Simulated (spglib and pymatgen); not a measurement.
## TeI₄: one structure

The cell below is in an arbitrary setting: basis, origin, orientation and order of atoms are not standard.

```
TeI4
1.0
  -17.08750     0.00000     0.00000
    0.00000     7.17665    14.86217
    0.00000     0.00000   -14.86217
I Te
32 8
Direct
  0.43711   0.11494   0.66569
  0.30991   0.12744   0.42069
  0.67971   0.66994   0.54299
  0.42771   0.64364   0.01939
  0.80611   0.12744   0.42069
  0.80471   0.58634   0.22079
  0.92951   0.11264   0.66419
  0.93631   0.57454   0.94759
  0.81131   0.65814   0.79259
  0.42951   0.13184   0.18339
  0.05801   0.09464   0.40449
  0.93711   0.12954   0.18029
  0.55801   0.14984   0.95969
  0.80991   0.11704   0.91029
  0.05801   0.10944   0.90669
  0.55801   0.63714   0.76349
  0.17971   0.57454   0.94759
  0.43631   0.66994   0.54299
  0.18651   0.11264   0.66419
  0.05801   0.60734   0.23369
  0.55801   0.63674   0.25659
  0.18831   0.60084   0.47659
  0.31131   0.58634   0.22079
  0.67891   0.11494   0.66569
  0.68651   0.13184   0.18339
  0.30471   0.65814   0.79259
  0.17891   0.12954   0.18029
  0.92771   0.60084   0.47659
  0.30611   0.11704   0.91029
  0.55801   0.13504   0.43229
  0.05801   0.60774   0.72759
  0.68831   0.64364   0.01939
  0.69951   0.88734   0.10119
  0.19951   0.35714   0.07099
  0.05801   0.36204   0.80709
  0.41651   0.88734   0.10119
  0.91651   0.35714   0.07099
  0.55801   0.88244   0.82749
  0.05801   0.34564   0.32789
  0.55801   0.89884   0.38109
```

Problem. Determine the space group and list the independent atoms.

Solution. Orthorhombic, point group mm2, Pearson symbol oP40; the primitive cell holds 40 atoms. Sites, in one of the equivalent choices of origin:

Space group Pmn2₁ (No. 31); a = 17.087 Å, b = 7.177 Å, c = 14.862 Å, α = β = γ = 90.00°

```
atom  site  symmetry       x       y       z
----  ----  --------  ------  ------  ------
Te      2a       m..  0.0000  0.2766  0.3947
Te      4b         1  0.1415  0.2651  0.6631
Te      2a       m..  0.0000  0.2602  0.9319
I       4b         1  0.1209  0.4927  0.3262
I       2a       m..  0.0000  0.0149  0.7506
I       2a       m..  0.5000  0.4872  0.0797
I       4b         1  0.3715  0.4904  0.3254
I       2a       m..  0.0000  0.0145  0.2571
I       4b         1  0.2533  0.0359  0.7425
I       4b         1  0.1217  0.0477  0.0039
I       4b         1  0.1303  0.0214  0.5012
I       4b         1  0.2519  0.4948  0.0837
I       2a       m..  0.0000  0.5276  0.0671
```

Structure: Materials Project mp-567269, relaxed with DFT. By spglib and pymatgen, symprec 0.01 Å.
